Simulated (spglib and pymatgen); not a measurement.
The cell below is in an arbitrary setting: basis, origin, orientation and order of atoms are not standard.

```yaml
crystal:
  lattice:
    - [-5.95454, 13.16734, 0.00000]
    - [-5.95454, 0.00000, 0.00000]
    - [-7.75686, -13.16734, 5.50414]
  atoms:
    - { symbol: As, position: [0.99467, 0.14466, 0.85022] }
    - { symbol: As, position: [0.13707, 0.91206, 0.49262] }
    - { symbol: As, position: [0.38127, 0.16786, 0.99262] }
    - { symbol: As, position: [0.23887, 0.40046, 0.35022] }
    - { symbol: Ca, position: [0.56637, 0.08816, 0.67982] }
    - { symbol: Ca, position: [0.32637, 0.82816, 0.17982] }
    - { symbol: Ca, position: [0.80957, 0.22436, 0.16302] }
    - { symbol: Ca, position: [0.04957, 0.48436, 0.66302] }
    - { symbol: H, position: [0.47617, 0.76336, 0.42002] }
    - { symbol: H, position: [0.89697, 0.84256, 0.92002] }
    - { symbol: H, position: [0.03877, 0.29436, 0.11632] }
    - { symbol: H, position: [0.72697, 0.10616, 0.61632] }
    - { symbol: H, position: [0.89977, 0.54916, 0.42282] }
    - { symbol: H, position: [0.33717, 0.01816, 0.72652] }
    - { symbol: H, position: [0.47897, 0.46996, 0.92282] }
    - { symbol: H, position: [0.64897, 0.20636, 0.22652] }
    - { symbol: Mn, position: [0.68797, 0.65626, 0.42142] }
    - { symbol: Mn, position: [0.68797, 0.15626, 0.92142] }
    - { symbol: O, position: [0.37737, 0.06286, 0.57272] }
    - { symbol: O, position: [0.36067, 0.53586, 0.91932] }
    - { symbol: O, position: [0.51317, 0.55906, 0.88972] }
    - { symbol: O, position: [0.58397, 0.63026, 0.26312] }
    - { symbol: O, position: [0.89877, 0.47826, 0.83882] }
    - { symbol: O, position: [0.07477, 0.67346, 0.77012] }
    - { symbol: O, position: [0.79937, 0.77286, 0.38972] }
    - { symbol: O, position: [0.99857, 0.24966, 0.27012] }
    - { symbol: O, position: [0.47537, 0.23886, 0.76312] }
    - { symbol: O, position: [0.06397, 0.74746, 0.50402] }
    - { symbol: O, position: [0.31197, 0.56506, 0.33882] }
    - { symbol: O, position: [0.79197, 0.68226, 0.57972] }
    - { symbol: O, position: [0.30117, 0.63906, 0.07272] }
    - { symbol: O, position: [0.47717, 0.83426, 0.00402] }
    - { symbol: O, position: [0.01527, 0.77666, 0.92352] }
    - { symbol: O, position: [0.36487, 0.92706, 0.42352] }
    - { symbol: O, position: [0.57657, 0.53966, 0.45312] }
    - { symbol: O, position: [0.01107, 0.38546, 0.41932] }
    - { symbol: O, position: [0.90057, 0.07366, 0.07972] }
    - { symbol: O, position: [0.86277, 0.75346, 0.95312] }
```

Find the space group, the conventional cell and the occupied Wyckoff positions.

Monoclinic, point group 2/m, Pearson symbol mP38; the primitive cell holds 38 atoms. Sites, in one of the equivalent choices of origin:

Space group P2₁/c (No. 14); a = 5.9545 Å, b = 13.1673 Å, c = 5.7917 Å, α = γ = 90.00°, β = 108.13°

```csv
atom,site,symmetry,x,y,z
Ca,4e,1,0.4313,0.3800,0.2584
Mn,2a,-1,0.0000,0.0000,0.0000
H,4e,1,0.1061,0.2896,0.4986
H,4e,1,0.3162,0.1559,0.1949
As,4e,1,0.2239,0.6221,0.0712
O,4e,1,0.1963,0.1431,0.0317
O,4e,1,0.7527,0.4619,0.1513
O,4e,1,0.7117,0.0543,0.1583
O,4e,1,0.0502,0.3252,0.0021
O,4e,1,0.5498,0.2066,0.4174
```

The structure is the DFT-relaxed one (GGA, GGA+U or r2SCAN) of Materials Project entry mp-23716. Worked out with spglib and pymatgen to 0.01 Å.
